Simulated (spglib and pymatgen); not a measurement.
**Bi₂(PbS₂)₃: a form to analyse**

An unreduced description of a crystal follows.

```yaml
crystal:
  lattice:
    - [19.54550, 6.54482, 6.14792]
    - [-0.11019, 3.93898, -1.11505]
    - [17.42474, 6.27601, 12.92821]
  atoms:
    - { symbol: Bi, position: [0.79162, 0.96428, 0.68912] }
    - { symbol: Bi, position: [0.95252, 0.54188, 0.21212] }
    - { symbol: Bi, position: [0.28972, 0.92228, 0.77692] }
    - { symbol: Bi, position: [0.45062, 0.49988, 0.29992] }
    - { symbol: Pb, position: [0.63902, 0.29078, 0.34132] }
    - { symbol: Pb, position: [0.60322, 0.17338, 0.64772] }
    - { symbol: Pb, position: [0.23832, 0.79088, 0.14252] }
    - { symbol: Pb, position: [0.34332, 0.14408, 0.22612] }
    - { symbol: Pb, position: [0.89892, 0.32008, 0.76292] }
    - { symbol: Pb, position: [0.00392, 0.67328, 0.84652] }
    - { symbol: S, position: [0.02562, 0.36108, 0.42752] }
    - { symbol: S, position: [0.33102, 0.95868, 0.62152] }
    - { symbol: S, position: [0.69462, 0.89398, 0.02372] }
    - { symbol: S, position: [0.24002, 0.88218, 0.95652] }
    - { symbol: S, position: [0.62112, 0.23208, 0.49452] }
    - { symbol: S, position: [0.73722, 0.29918, 0.12812] }
    - { symbol: S, position: [0.50502, 0.16498, 0.86092] }
    - { symbol: S, position: [0.00222, 0.58198, 0.03252] }
    - { symbol: S, position: [0.12112, 0.73208, 0.49452] }
    - { symbol: S, position: [0.54762, 0.57018, 0.96532] }
    - { symbol: S, position: [0.21662, 0.10308, 0.56152] }
    - { symbol: S, position: [0.91122, 0.50548, 0.36752] }
```

Problem. Find the space group, the conventional cell and the occupied Wyckoff positions.

Solution. Monoclinic, point group 2/m, Pearson symbol mS44; the primitive cell holds 22 atoms. Sites, in one of the equivalent choices of origin:

Space group C2/m (No. 12); a = 13.6161 Å, b = 4.0953 Å, c = 21.1160 Å, α = γ = 90.00°, β = 92.73°

```json
[
 {"atom": "Bi", "site": "4i", "symmetry": "m", "x": "0.0973", "y": "0.5000", "z": "0.1349"},
 {"atom": "Bi", "site": "4i", "symmetry": "m", "x": "0.1412", "y": "0.0000", "z": "0.5490"},
 {"atom": "Pb", "site": "4i", "symmetry": "m", "x": "0.0766", "y": "0.5000", "z": "0.3647"},
 {"atom": "Pb", "site": "4i", "symmetry": "m", "x": "0.3658", "y": "0.5000", "z": "0.0462"},
 {"atom": "Pb", "site": "4i", "symmetry": "m", "x": "0.3240", "y": "0.0000", "z": "0.2348"},
 {"atom": "S", "site": "4i", "symmetry": "m", "x": "0.1832", "y": "0.5000", "z": "0.2497"},
 {"atom": "S", "site": "4i", "symmetry": "m", "x": "0.2354", "y": "0.0000", "z": "0.1027"},
 {"atom": "S", "site": "4i", "symmetry": "m", "x": "0.2310", "y": "0.0000", "z": "0.4191"},
 {"atom": "S", "site": "4i", "symmetry": "m", "x": "0.0635", "y": "0.0000", "z": "0.6631"},
 {"atom": "S", "site": "2b", "symmetry": "2/m", "x": "0.0000", "y": "0.5000", "z": "0.0000"},
 {"atom": "S", "site": "4i", "symmetry": "m", "x": "0.0335", "y": "0.0000", "z": "0.8375"},
 {"atom": "S", "site": "2d", "symmetry": "2/m", "x": "0.0000", "y": "0.5000", "z": "0.5000"}
]
```

Coordinates from mp-629690 of the Materials Project (computed, not measured). (spglib and pymatgen; tolerance 0.01 Å.)
